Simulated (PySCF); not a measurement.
Gas-phase reaction: SF5 ⇌ F2 + SF3

Computed with PySCF (xtb for GFN2) and rigid-rotor harmonic-oscillator thermochemistry at 1 bar. The comparison is the NASA 1993 polynomial table, which mixes measured and estimated data. After a fit of one offset per element over all species, the range-separated, M06-2X, PBE0/def2-QZVP and CCSD(T)/def2-TZVPP enthalpies, where run, lie to one side of the table for SF5 (+45 kJ/mol), SF3 (+47 kJ/mol): a fault of the table's entry, another state or a shared error of the levels is possible; this was not checked at source. S°(298 K) at PBE0/def2-TZVP differs from the NASA 1993 table for SF3 (+10 J/mol/K); whether the harmonic model or the table's entry is off was not settled. † marks an energy on the PBE0/def2-TZVP geometry and frequencies; other levels use their own. MP2 and CCSD(T) freeze the core. 6-31G* has spherical d functions here. Open shells (unrestricted): SF5 (multiplicity 2), SF3 (multiplicity 2); the rest are closed-shell singlets. GFN2 has no spin-polarisation term. B3LYP is the form with VWN-RPA correlation. MP2 isn't extrapolated to the basis-set limit; its ΔH°(298 K) is 374.9 kJ in def2-SVP and 446.4 kJ in def2-TZVPP. CCSD(T) isn't extrapolated to the basis-set limit. The harmonic model lacks anharmonicity and excited electronic states, which grow with temperature; levels with a mode under 35 cm⁻¹ are left out. The table's entry may be an old estimate for SF5, SF3 (not checked at source). Warning, point group unlike the PBE0 one: SF3 (GFN2-xTB).

```
level              ΔH°(298 K), kJ  minus table  ΔG°(800 K), kJ
-----------------  --------------  -----------  --------------
table                       405.4            -           258.6
B3LYP/def2-TZVP†            376.4        -29.0           224.9
BLYP/def2-TZVP†             333.4        -72.0           181.9
CCSD(T)/def2-SVP†           332.5        -72.9           181.1
GFN2-xTB                    572.7        167.3           452.2
HF/6-31G*                   381.2        -24.2           230.0
M06-2X/def2-TZVP†           426.3         20.9           274.8
MP2/def2-TZVPP†             446.4         41.0           294.9
PBE/def2-SVP                345.1        -60.3           194.7
PBE0/def2-TZVP              417.6         12.2           266.1
r2SCAN/def2-TZVP†           433.2         27.8           281.7
LDA/def2-TZVP†              465.1         59.7           313.7
```
